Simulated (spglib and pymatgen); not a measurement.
Space group I4₁/amd, origin choice 1 (No. 141); a = 7.295 Å, b = 7.295 Å, c = 6.402 Å, α = 90.00°, β = 90.00°, γ = 90.00°

| atom | site | symmetry | x | y | z |
|---|---|---|---|---|---|
| Eu | 4b | -4m2 | 0.0000 | 0.0000 | 0.5000 |
| V | 4a | -4m2 | 0.0000 | 0.0000 | 0.0000 |
| O | 16h | .m. | 0.1815 | 0.0000 | 0.1707 |

Problem. Treat the ions as point charges Eu +3, V +5, O -2: what are the Madelung potentials and the lattice sum per formula unit?

Solution. Ewald energy -282.64 eV per EuVO4 (-27271 kJ/mol). Potentials: Eu (4b) -31.02 V, V (4a) -52.95 V, O (16h) 25.94 V (zero of potential: the cell average). This is the point-charge term alone, without repulsion, polarisation or covalency.

Structure: Materials Project mp-22796, relaxed with DFT. Worked out with spglib and pymatgen to 0.01 Å.
